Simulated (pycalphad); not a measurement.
Computed with pycalphad from the COST 507 light-alloy database (1999), at 1 atm. The data set is of 1999 and partly superseded. Diffusion is slow at the low end, where real alloys seldom reach equilibrium.

Molar enthalpy of Mn-1.39Fe (at.%) in equilibrium (SER reference):

```json
[
 {"T (°C)": "1777", "H (kJ/mol)": "88.27", "phases": "liquid"},
 {"T (°C)": "1697", "H (kJ/mol)": "84.43", "phases": "liquid"},
 {"T (°C)": "1617", "H (kJ/mol)": "80.59", "phases": "liquid"},
 {"T (°C)": "1537", "H (kJ/mol)": "76.75", "phases": "liquid"},
 {"T (°C)": "1457", "H (kJ/mol)": "72.92", "phases": "liquid"},
 {"T (°C)": "1377", "H (kJ/mol)": "69.08", "phases": "liquid"},
 {"T (°C)": "1297", "H (kJ/mol)": "65.25", "phases": "liquid"},
 {"T (°C)": "1257", "H (kJ/mol)": "63.34", "phases": "liquid"},
 {"T (°C)": "1217", "H (kJ/mol)": "48.61", "phases": "bcc"},
 {"T (°C)": "1177", "H (kJ/mol)": "46.79", "phases": "bcc"},
 {"T (°C)": "1137", "H (kJ/mol)": "43.04", "phases": "fcc"},
 {"T (°C)": "1057", "H (kJ/mol)": "37.65", "phases": "β-Mn"},
 {"T (°C)": "977", "H (kJ/mol)": "34.47", "phases": "β-Mn"},
 {"T (°C)": "897", "H (kJ/mol)": "31.36", "phases": "β-Mn"},
 {"T (°C)": "817", "H (kJ/mol)": "28.33", "phases": "β-Mn"},
 {"T (°C)": "737", "H (kJ/mol)": "25.37", "phases": "β-Mn"},
 {"T (°C)": "657", "H (kJ/mol)": "20.23", "phases": "α-Mn"},
 {"T (°C)": "577", "H (kJ/mol)": "17.33", "phases": "α-Mn"},
 {"T (°C)": "497", "H (kJ/mol)": "14.52", "phases": "α-Mn"},
 {"T (°C)": "417", "H (kJ/mol)": "11.81", "phases": "α-Mn"},
 {"T (°C)": "337", "H (kJ/mol)": "9.20", "phases": "α-Mn"},
 {"T (°C)": "257", "H (kJ/mol)": "6.69", "phases": "α-Mn"}
]
```

Cooling from 1257 °C to 1217 °C, across the freezing range, releases 14.7 kJ/mol, or 268 J/g. The slope is 48 J/(mol K) in the liquid and 45 J/(mol K) just below the solidus, where it includes any heat of precipitation. Liquidus 1244 °C, solidus 1243 °C. Changes were sought between steps of 40 K, so a narrower field can be missed.
